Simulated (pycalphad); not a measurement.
An equivalent pycalphad script:

```python
from pycalphad import Database, equilibrium, calculate, variables as v
import numpy as np
db = Database('COST507.tdb')
comps = ['ZN', 'CR', 'VA']
phases = ['BCC_A2', 'CRZN13', 'CRZN17', 'HCP_ZN', 'LIQUID']
eq = equilibrium(db, comps, phases, {v.X('CR'): 0.343, v.T: np.arange(1450, 349, -40), v.P: 101325, v.N: 1}, output=['HM', 'SM'])
```

Source of the numbers: pycalphad with the COST 507 light-alloy database (1999); pressure 1 atm. No gas phase is included, though pure Zn would boil below 1450 K. These are 1990s assessments: newer ones move some temperatures and phases. Phase fractions are per mole of atoms. Diffusion is slow at the low end, where real alloys seldom reach equilibrium.

Results at three of the temperatures:

```
T = 970.00 K, P = 101325 Pa, N = 1 mol of atoms
G = -49025 J/mol, H = 24469 J/mol, S = 75.77 J/(mol K)  (SER reference)
chemical potentials (J/mol): Zn -56333, Cr -35027
phase             fraction      x(Zn)      x(Cr)
LIQUID              0.6689     0.9822     0.0178
BCC_A2              0.3311   4.27e-05     1.0000
```

```
T = 730.00 K, P = 101325 Pa, N = 1 mol of atoms
G = -32144 J/mol, H = 11212 J/mol, S = 59.39 J/(mol K)  (SER reference)
chemical potentials (J/mol): Zn -37034, Cr -22777
phase             fraction      x(Zn)      x(Cr)
CRZN13              0.7075     0.9286     0.0714
BCC_A2              0.2925   4.92e-05     1.0000
```

```
T = 610.00 K, P = 101325 Pa, N = 1 mol of atoms
G = -25321 J/mol, H = 7749 J/mol, S = 54.21 J/(mol K)  (SER reference)
chemical potentials (J/mol): Zn -29422, Cr -17466
phase             fraction      x(Zn)      x(Cr)
CRZN13              0.7075     0.9286     0.0714
BCC_A2              0.2925   4.38e-05     1.0000
```

Changes of the phase set, refined by bisection:

| T (K) | phases above | phases below |
|---|---|---|
| 762 ± 2 | BCC_A2 + LIQUID | BCC_A2 + CRZN13 |

Database names, with the compositions (at.%) that they take in these runs: CRZN13: Zn 93 Cr 7. BCC_A2 is bcc.
